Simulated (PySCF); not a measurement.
C₃H₁₂BN, triplet, at the geometry of the source list (a higher spin typed on purpose: for a closed-shell molecule this is an excited state) (in this run its highest filled SCF level lies above zero, so its values depend strongly on the basis, on diffuse functions most of all); CCSD/STO-3G run with PySCF.

A correct input:

Input for PySCF:
```python
from pyscf import gto, scf, cc

mol = gto.M(
    atom='''
B     0.73750000    1.03520000    0.98470000
H     1.90450000    0.92400000    0.77220000
H     0.32390000    2.11630000    0.70250000
H     0.44290000    0.70950000    2.09220000
C     0.28370000    0.31700000   -1.41040000
N    -0.02000000   -0.02810000   -0.02680000
C    -1.46080000    0.04080000    0.18640000
C     0.44840000   -1.38070000    0.25100000
H    -0.19710000   -0.37960000   -2.10670000
H     1.36090000    0.29130000   -1.56150000
H    -0.06310000    1.32760000   -1.61550000
H    -1.68590000   -0.21350000    1.22000000
H    -1.99290000   -0.64740000   -0.48030000
H    -1.80510000    1.05680000    0.00480000
H    -0.04610000   -2.11190000   -0.39860000
H     1.52390000   -1.43000000    0.09490000
H     0.24530000   -1.62730000    1.29110000
''',
    basis='sto-3g',
    spin=2,
    verbose=4,
)

mf = scf.UHF(mol)
mf.kernel()

mycc = cc.CCSD(mf)
mycc.kernel()
print('E(CCSD) = %.10f' % mycc.e_tot)
```

It converges to -197.12149 Eh.

Edit:
```diff
 mycc = cc.CCSD(mf)
+mycc.max_cycle = 3
 mycc.kernel()
```

Q: Predict the outcome of the edited job.

A: mycc.max_cycle is too small. The run doesn't converge: `UCCSD not converged`.

Edit:
```diff
+H    -1.68590000   -0.21350000    1.22000000
```

Q: Predict the outcome of the edited job.

A: The line of atom 12 was pasted twice. The program stops before any SCF cycle: `RuntimeError: Electron number 43 and spin 2 are not consistent`.

Edit:
```diff
-H    -1.68590000   -0.21350000    1.22000000
+Hh    -1.68590000   -0.21350000    1.22000000
```

Q: What does the program do after this edit?

A: The element symbol of atom 12 was typed as Hh. The program stops before any SCF cycle: `RuntimeError: Unsupported atom symbol HH`.

Edit:
```diff
     spin=2,
+    charge=1,
 )
```

Q: Predict the outcome of the edited job.

A: The charge was typed as 1. The program stops before any SCF cycle: `RuntimeError: Electron number 41 and spin 2 are not consistent`.
